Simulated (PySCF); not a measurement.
C₃H₆O₂Si, SMILES C[C@H]1O[SiH2]C1=O.

Geometry: PBE-D3(BJ)/def2-SVP. The structure was generated by enumeration; whether it is a known compound was not checked.

The numbers are results of PBE-D3(BJ)/def2-SVP (PySCF 2.14.0), not measurements.

Frequencies are harmonic and unscaled.

```
mode  ν (cm⁻¹)  IR (km/mol)  moving atoms (share of kinetic energy)
----  --------  -----------  --------------------------------------
1           79          4.5         O 44 %, H 22 %, C 19 %, Si 15 %
2          194          2.7                  C 41 %, O 33 %, H 26 %
3          209          0.4                                  H 95 %
4          298          6.5                  H 47 %, O 23 %, C 22 %
5          351          2.9         H 32 %, Si 29 %, O 25 %, C 15 %
6          377          0.7                  C 39 %, H 33 %, O 21 %
7          512          1.9         C 40 %, Si 24 %, H 21 %, O 14 %
8          587         13.5                  O 48 %, C 33 %, H 15 %
9          622         16.5                                  H 83 %
10         660         19.8                          C 56 %, H 29 %
11         733         58.6                 H 66 %, C 13 %, Si 13 %
12         791         36.8                 O 62 %, Si 20 %, H 13 %
13         853         32.3                  C 48 %, H 39 %, O 10 %
14         899        173.3                  C 44 %, O 30 %, H 23 %
15         940        100.6                                  H 92 %
16         982          4.0                          H 66 %, C 33 %
17        1062         57.2                  C 49 %, H 36 %, O 15 %
18        1094          6.4                          C 65 %, H 34 %
19        1208          1.3                          H 61 %, C 36 %
20        1282          7.0                          H 78 %, C 21 %
21        1325         11.3                          H 76 %, C 24 %
22        1400          8.5                                  H 95 %
23        1415          4.3                                  H 96 %
24        1833        239.8                          C 61 %, O 38 %
25        2144        107.5                                  H 98 %
26        2157        128.6                                  H 95 %
27        2930         27.4                                  H 92 %
28        2977         10.4                                  H 97 %
29        3074          9.6                          H 90 %, C 10 %
30        3082          4.5                          H 90 %, C 10 %
```
